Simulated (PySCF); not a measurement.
Gas-phase reaction: 2 AlClF2 + F2 = 2 AlF3 + Cl2

Method: PySCF energies (xtb for GFN2) plus ideal-gas RRHO corrections (1 bar). Table values come from the NASA 1993 polynomials. † marks an energy on the PBE0/def2-TZVP geometry and frequencies; other levels use their own. MP2 and CCSD(T) freeze the core. 6-31G* has spherical d functions here. All species are closed-shell singlets. B3LYP is the form with VWN-RPA correlation. MP2 isn't extrapolated to the basis-set limit; its ΔH°(298 K) is -378.4 kJ in def2-SVP and -424.1 kJ in def2-TZVPP. CCSD(T) isn't extrapolated to the basis-set limit; its ΔH°(298 K) is -357.8 kJ in def2-SVP and -400.0 kJ in def2-TZVPP. The harmonic model lacks anharmonicity and excited electronic states, which grow with temperature; levels with a mode under 35 cm⁻¹ are left out. The table's entry may be an old estimate for AlClF2, AlF3 (not checked at source).

```csv
level,"ΔH°(298 K), kJ",minus table,"ΔG°(1400 K), kJ"
table,-420.3,-,-387.1
B3LYP/6-31G*,-360.5,59.8,-328.8
CCSD(T)/def2-SVP†,-357.8,62.5,-326.0
GFN2-xTB,-355.1,65.2,-322.3
M06-2X/def2-TZVP†,-414.5,5.8,-382.7
MP2/def2-SVP†,-378.4,41.9,-346.6
PBE/def2-SVP,-334.3,86.0,-304.4
PBE0/def2-QZVP†,-402.8,17.5,-371.0
ωB97X-V/def2-TZVP†,-389.4,30.9,-357.5
```
